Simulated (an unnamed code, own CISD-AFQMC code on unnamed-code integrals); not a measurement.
CClNSi, SMILES `N#C[Si]Cl` (lower singlet) (charge 0, multiplicity 1). This singlet lies 1.73 eV below the relaxed triplet at the level B3LYP/cc-pVTZ // PBE0-D3(BJ)/def2-TZVP (unnamed code).

Cartesian coordinates (Å):
```xyz
4

N     -1.9255    -0.4147    -0.0006
C     -0.8574     0.0271    -0.0005
Si     0.7562     1.0066    -0.0003
Cl     2.0267    -0.6190     0.0014
```
Charge 0, spin multiplicity 1.

Frozen-core correlation energies in cc-pVDZ at a geometry from PBE0-D3(BJ)/def2-TZVP, on an HF energy of -840.76520 Ha (<S^2> = 0.00, restricted and unstable towards unrestricted orbitals). Wave-function levels are from the unnamed code, the walk from an own CISD-AFQMC code on the unnamed code integrals (time step 0.005/Ha, trial state from CCSD amplitudes, largest double 0.09).

| level | correlation energy (mHa) |
|---|---|
| MP2 | -482.6 |
| CCSD | -509.7 |
| CCSD(T) | -529.5 |
| CCSDT(Q) | -532.5 |

### Question
What correlation energy does phaseless AFQMC give, and where does it lie among these levels?

### Answer
-531.8 ± 0.4 mHa (one standard error). AFQMC minus each level: MP2 -49.1 mHa, CCSD -22.1 mHa, CCSD(T) -2.3 mHa, CCSDT(Q) +0.8 mHa.
